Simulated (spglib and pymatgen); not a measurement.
## ErTeAs structure problem

```cif
data_As4Er4Te4
_chemical_formula_sum 'Er4 Te4 As4'
_space_group_name_H-M_alt 'Pnma'
_space_group_IT_number 62
_space_group_name_Hall '-P 2ac 2n'
_cell_length_a 7.47521
_cell_length_b 4.03547
_cell_length_c 9.84893
_cell_angle_alpha 90.000
_cell_angle_beta 90.000
_cell_angle_gamma 90.000
loop_
_atom_site_label
_atom_site_type_symbol
_atom_site_symmetry_multiplicity
_atom_site_Wyckoff_symbol
_atom_site_fract_x
_atom_site_fract_y
_atom_site_fract_z
_atom_site_occupancy
Er1 Er 4 c 0.23241 0.25000 0.34140 1
Te1 Te 4 c 0.08412 0.25000 0.64891 1
As1 As 4 c 0.09705 0.25000 0.03953 1
```

Q: List the strongest reflections for Cu Kα radiation (λ = 1.54184 Å).

A: Simulated powder pattern, Cu Kα, λ = 1.54184 Å (kinematic, ideal powder, no thermal factors, no anomalous dispersion; the 30 strongest lines at most, above 1 %, up to 2θ = 90°):

```
2θ (°)  d (Å)  I/Imax (%)    hkl
------  -----  ----------  -----
21.61   4.112          15  (102)
23.81   3.738         6.7  (200)
23.83   3.734         8.4  (011)
26.69   3.341          26  (111)
29.72   3.006          38  (103)
30.01   2.977         7.1  (202)
31.05   2.880          33  (112)
32.66   2.742          51  (210)
33.94   2.642          63  (211)
36.49   2.462          12  (004)
37.30   2.411         100  (113)
38.49   2.339          11  (104)
40.58   2.223          53  (302)
43.67   2.073         7.3  (311)
44.92   2.018          31  (020)
54.80   1.675          13  (123)
54.94   1.671          14  (411)
56.02   1.641         8.1  (006)
57.62   1.600          26  (215)
60.61   1.528         6.1  (124)
62.12   1.494          30  (322)
69.74   1.348          12  (512)
72.22   1.308         8.4  (117)
73.45   1.289         8.6  (513)
73.72   1.285          15  (415)
74.52   1.273         7.0  (026)
75.77   1.255         6.3  (231)
77.79   1.228          12  (133)
86.48   1.125         6.8  (425)
88.61   1.104         7.7  (308)
```

Coordinates from mp-1212634 of the Materials Project (computed, not measured). Worked out with spglib and pymatgen to 0.01 Å.
